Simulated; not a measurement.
Input:
A basis named .json is the Basis Set Exchange file of that set.

Input for the program:
```yaml
crystal:
  periodic: [false, false, false]
  atoms:
    - {symbol: Be, position_ang: [-0.00000000, -0.00000000, -0.95051621]}
    - {symbol: F, position_ang: [0.00000000, 0.00000000, 0.42245165]}
basis:
  gaussian:
    orbitals: def2-QZVPPD.json
total_charge: 1
magnetization: {spin_polarized: false}
correlation: {method: ccsd_t, electrons: outside_noble_gas}
```

Problem. What final total energy does it print?

Solution. -114.15025 Eh (CCSD(T)/def2-QZVPPD). The basis has 102 functions.

This state (charge 1, singlet) is run at the relaxed geometry of the species with charge 0 and multiplicity 2.
